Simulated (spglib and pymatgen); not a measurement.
Space group P6₃/mcm (No. 193); a = b = 8.8463 Å, c = 6.1830 Å, α = β = 90.00°, γ = 120.00°

```
atom  site  symmetry       x       y       z
----  ----  --------  ------  ------  ------
Zr      4d       3.2  0.3333  0.6667  0.0000
Zr      6g       m2m  0.2774  0.2774  0.2500
Te      2b      -3.m  0.0000  0.0000  0.0000
Pb      6g       m2m  0.6112  0.6112  0.2500
```

In the conventional cell, repeated periodically, the Pb atom at (0.6112, 0.6112, 0.2500) of the first cell is replaced by Sc; no atom relaxes.

Question: What space group results, and how do the sites split?

Answer: Orthorhombic, point group mm2 (order 4, from 24), Pearson symbol oS36. Geometry alone; nothing is said of energy. Sites in one of the equivalent settings:

Space group Amm2 (No. 38); a = 6.183 Å, b = 15.322 Å, c = 8.846 Å, α = 90.00°, β = 90.00°, γ = 90.00°

```csv
atom,site,symmetry,x,y,z
Zr,8f,1,0.2500,0.3333,0.0000
Zr,4d,m..,0.0000,0.3613,0.3613
Zr,4e,m..,0.5000,0.1387,0.1387
Zr,2b,mm2,0.5000,0.5000,0.2226
Zr,2a,mm2,0.0000,0.0000,0.2774
Te,4c,.m.,0.2500,0.0000,0.0000
Pb,4d,m..,0.0000,0.1944,0.1944
Pb,4e,m..,0.5000,0.3056,0.3056
Pb,2b,mm2,0.5000,0.5000,0.8888
Sc,2a,mm2,0.0000,0.0000,0.6112
```

Structure: Materials Project mp-1189342, relaxed with DFT. Analysis: spglib and pymatgen, 0.01 Å.
